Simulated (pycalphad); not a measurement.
## Phase fractions of Cu-28.5Al (at.%)

CALPHAD calculation (pycalphad, COST 507 light-alloy database (1999)), 1 atm. The data set is of 1999 and partly superseded. Amounts are mole fractions of atoms. Kinetics are ignored, which matters at the lower temperatures.

```tsv
T (K)	liquid	bcc	GAMMA_H	GAMMA_D83	fcc
1250	-	1.000	-	-	-
1150	-	0.786	0.214	-	-
1050	-	(withheld)	-	(withheld)	-
950	-	0.402	-	0.598	-
850	-	0.306	-	0.694	-
750	-	-	-	0.793	0.207
650	-	-	-	(withheld)	(withheld)
550	-	-	-	0.833	0.167
```

Complete the blanks.


- 1050, bcc: 0.609
- 1050, GAMMA_D83: 0.391
- 650, GAMMA_D83: 0.815
- 650, fcc: 0.185

Database names, with the compositions (at.%) that they take in these runs: GAMMA_H: Cu 69 Al 31; GAMMA_D83: Cu 69 Al 31.
